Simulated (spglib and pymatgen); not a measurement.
This cell was written in a non-standard basis with a shifted origin.

```yaml
crystal:
  lattice:
    - [0.00000, 0.00000, 12.52844]
    - [-3.14332, 3.14332, 6.26422]
    - [-9.42996, 3.14332, 6.26422]
  atoms:
    - { symbol: Cd, position: [0.24560, 0.64366, 0.69536] }
    - { symbol: Cu, position: [0.99560, 0.14366, 0.19536] }
    - { symbol: Cu, position: [0.49560, 0.14366, 0.19536] }
    - { symbol: Sn, position: [0.74560, 0.64366, 0.69536] }
    - { symbol: Te, position: [0.63950, 0.14018, 0.69536] }
    - { symbol: Te, position: [0.35518, 0.63670, 0.19884] }
    - { symbol: Te, position: [0.13602, 0.14714, 0.69536] }
    - { symbol: Te, position: [0.85170, 0.65062, 0.19188] }
```

Task: Determine the space group and list the independent atoms.

Result: Tetragonal, point group -42m, Pearson symbol tI16; the primitive cell holds 8 atoms. Sites, in one of the equivalent choices of origin:

Space group I-42m (No. 121); a = 6.287 Å, b = 6.287 Å, c = 12.528 Å, α = 90.00°, β = 90.00°, γ = 90.00°

| atom | site | symmetry | x | y | z |
|---|---|---|---|---|---|
| Cd | 2a | -42m | 0.0000 | 0.0000 | 0.0000 |
| Cu | 4d | -4.. | 0.0000 | 0.5000 | 0.2500 |
| Sn | 2b | -42m | 0.0000 | 0.0000 | 0.5000 |
| Te | 8i | ..m | 0.2483 | 0.2483 | 0.3578 |

Coordinates from mp-1091413 of the Materials Project (computed, not measured). By spglib and pymatgen, symprec 0.01 Å.
